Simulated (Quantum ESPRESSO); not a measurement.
## Quantum ESPRESSO run on ScBC (P1, 6 atoms in the cell): self-consistent single point

Method: PBEsol, GBRV 1.5 ultrasoft (PBESOL) pseudopotentials (plane waves; Quantum ESPRESSO).

This input was run:

```fortran
&CONTROL
    calculation = 'scf',
    outdir = './out',
    pseudo_dir = './',
    tprnfor = .true.,
    tstress = .true.,
/
&SYSTEM
    ibrav = 0,
    nat = 6,
    ntyp = 3,
    ecutwfc = 50,
    ecutrho = 400,
    occupations = 'smearing',
    smearing = 'mp',
    degauss = 0.0036749,
/
&ELECTRONS
    conv_thr = 1.0e-11,
/
ATOMIC_SPECIES
Sc    44.9559  sc_pbesol_v1.uspp.F.UPF
B     10.8100  b_pbesol_v1.4.uspp.F.UPF
C     12.0110  c_pbesol_v1.2.uspp.F.UPF
ATOMIC_POSITIONS {angstrom}
Sc   -0.007115406    0.026214275   -0.044928231
Sc    0.019956673    0.023822664    3.624356997
B     1.400354185    0.723925635    1.820145743
B    -0.022359580    1.718113371    5.531820513
C     1.461259436    0.875890139    5.527928342
C     0.064053235    1.682956442    1.830944321
K_POINTS {automatic}
8 8 3  0 0 0
CELL_PARAMETERS {angstrom}
   2.916150000     0.000000000     0.000000000
  -1.458075000     2.525460000     0.000000000
   0.000000000     0.000000000     7.316110000
```

Output, abridged:

```
     G-vector sticks info
     --------------------
     sticks:   dense  smooth     PW     G-vecs:    dense   smooth      PW
     Sum         847     421    121                49199    17463    2867

     bravais-lattice index     =            0
     lattice parameter (alat)  =       5.5107  a.u.
     unit-cell volume          =     363.6028 (a.u.)^3
     number of atoms/cell      =            6
     number of atomic types    =            3
     number of electrons       =        36.00
     number of Kohn-Sham states=           22
     kinetic-energy cutoff     =      50.0000  Ry
     charge density cutoff     =     400.0000  Ry
     scf convergence threshold =      1.0E-11
     mixing beta               =       0.7000
     number of iterations used =            8  plain     mixing
     Exchange-correlation= SLA  PW   PSX  PSC
                           (   1   4  10   8   0   0   0)

     crystal axes: (cart. coord. in units of alat)
               a(1) = (   1.000000   0.000000   0.000000 )
               a(2) = (  -0.500000   0.866025   0.000000 )
               a(3) = (   0.000000   0.000000   2.508825 )

     reciprocal axes: (cart. coord. in units 2 pi/alat)
               b(1) = (  1.000000  0.577350 -0.000000 )
               b(2) = (  0.000000  1.154701  0.000000 )
               b(3) = (  0.000000 -0.000000  0.398593 )

     ./sc_pbesol_v1.uspp.F.UPF
     Pseudo is Ultrasoft + core correction, Zval = 11.0
     Using radial grid of  849 points,  6 beta functions with:
     Q(r) pseudized with  6 coefficients,  rinner =    1.200   1.200   1.200
                                                       1.200   1.200

     ./b_pbesol_v1.4.uspp.F.UPF
     Pseudo is Ultrasoft + core correction, Zval =  3.0
     Using radial grid of  781 points,  4 beta functions with:
     Q(r) pseudized with  8 coefficients,  rinner =    1.100   1.100   1.100

     ./c_pbesol_v1.2.uspp.F.UPF
     Pseudo is Ultrasoft + core correction, Zval =  4.0
     Using radial grid of  721 points,  4 beta functions with:
     Q(r) pseudized with  8 coefficients,  rinner =    1.100   1.100   1.100

     atomic species   valence    mass     pseudopotential
     Sc               11.00    44.95590     Sc( 1.00)
     B                 3.00    10.81000     B ( 1.00)
     C                 4.00    12.01100     C ( 1.00)

     No symmetry found

   Cartesian axes

     site n.     atom                  positions (alat units)
         1        Sc     tau(   1) = (  -0.0024400   0.0089893  -0.0154067  )
         2        Sc     tau(   2) = (   0.0068435   0.0081692   1.2428568  )
         3        B      tau(   3) = (   0.4802065   0.2482471   0.6241605  )
         4        B      tau(   4) = (  -0.0076675   0.5891718   1.8969602  )
         5        C      tau(   5) = (   0.5010920   0.3003584   1.8956255  )
         6        C      tau(   6) = (   0.0219650   0.5771159   0.6278636  )

     number of k points=    98  Methfessel-Paxton smearing, width (Ry)=  0.0037
                       cart. coord. in units 2pi/alat
        k(    1) = (   0.0000000   0.0000000   0.0000000), wk =   0.0104167
        k(    2) = (   0.0000000   0.0000000   0.1328643), wk =   0.0208333
        k(    3) = (   0.0000000   0.1443376   0.0000000), wk =   0.0208333
   [... 95 lines left out ...]

     Dense  grid:    49199 G-vectors     FFT dimensions: (  36,  36,  90)

     Smooth grid:    17463 G-vectors     FFT dimensions: (  25,  25,  64)

     Initial potential from superposition of free atoms

     starting charge      35.9948, renormalised to      36.0000

     Self-consistent Calculation

     iteration #  1     ecut=    50.00 Ry     beta= 0.70
     Davidson diagonalization with overlap
     ethr =  1.00E-02,  avg # of iterations =  2.0

     total energy              =    -224.26114960 Ry
     estimated scf accuracy    <       0.38465960 Ry

     iteration #  2     ecut=    50.00 Ry     beta= 0.70
     Davidson diagonalization with overlap
     ethr =  1.07E-03,  avg # of iterations =  5.3

     total energy              =    -224.21291167 Ry
     estimated scf accuracy    <       0.95562254 Ry

     iteration #  3     ecut=    50.00 Ry     beta= 0.70
     Davidson diagonalization with overlap
     ethr =  1.07E-03,  avg # of iterations =  5.8

     total energy              =    -224.29631677 Ry
     estimated scf accuracy    <       1.70918102 Ry

   [... 11 blocks of this kind left out ...]

     iteration # 15     ecut=    50.00 Ry     beta= 0.70
     Davidson diagonalization with overlap
     ethr =  8.84E-13,  avg # of iterations =  2.0

     total energy              =    -224.44365786 Ry
     estimated scf accuracy    <          2.6E-11 Ry

     iteration # 16     ecut=    50.00 Ry     beta= 0.70
     Davidson diagonalization with overlap
     ethr =  1.00E-13,  avg # of iterations =  4.0

     End of self-consistent calculation

          k = 0.0000 0.0000 0.0000 (  2179 PWs)   bands (ev):

   -33.6962 -33.6259 -12.8775 -12.6462 -11.9881 -11.9473 -11.9168 -11.8842
    -1.0320   0.1167   6.9546   9.9417  10.7873  11.7479  12.1902  12.9120
    13.4060  15.7092  16.1499  16.7447  16.7694  16.8159

          k = 0.0000 0.0000 0.1329 (  2179 PWs)   bands (ev):

   -33.6960 -33.6262 -12.8224 -12.7044 -11.9878 -11.9471 -11.9171 -11.8844
    -0.7768  -0.2058   7.5720   8.9693  10.8093  11.7659  12.1528  13.2680
    13.8767  15.1507  16.4039  16.9488  17.0232  17.1052

   [... 96 blocks of this kind left out ...]

     the Fermi energy is    15.1986 ev

!    total energy              =    -224.44365786 Ry
     estimated scf accuracy    <          2.0E-12 Ry
     smearing contrib. (-TS)   =      -0.00001689 Ry
     internal energy E=F+TS    =    -224.44364097 Ry

     The total energy is F=E-TS. E is the sum of the following terms:
     one-electron contribution =     -30.72438107 Ry
     hartree contribution      =      34.98770135 Ry
     xc contribution           =     -40.09596057 Ry
     ewald contribution        =    -188.61100068 Ry

     convergence has been achieved in  16 iterations

     Forces acting on atoms (cartesian axes, Ry/au):

     atom    1 type  1   force =    -0.00079394   -0.01221464    0.03177349
     atom    2 type  1   force =    -0.01012948   -0.01463289    0.02447036
     atom    3 type  2   force =     0.06352682    0.09778808   -0.00646051
     atom    4 type  2   force =     0.02085573   -0.00119292   -0.02563958
     atom    5 type  3   force =    -0.01552028   -0.00193325   -0.01715840
     atom    6 type  3   force =    -0.05793886   -0.06781438   -0.00698535

     Total force =     0.159223     Total SCF correction =     0.000004

          total   stress  (Ry/bohr**3)                   (kbar)     P=      -37.61
  -0.00015427   0.00006071  -0.00000617          -22.69        8.93       -0.91
   0.00006071  -0.00020937  -0.00001665            8.93      -30.80       -2.45
  -0.00000617  -0.00001665  -0.00040346           -0.91       -2.45      -59.35

   JOB DONE.
```

The run converged in 16 iterations.

The starting cell comes from a database of computed structures (which also holds hypothetical and non-ambient phases and stackings), without a prior relaxation at this level. Its atoms were displaced at random from the sites of space group no. 194. With a pressure of about -4 GPa the cell is away from its equilibrium volume at this level. Forces in this geometry exceed 1 eV/Å.

Cost on one core of a shared machine: roughly 3 min.
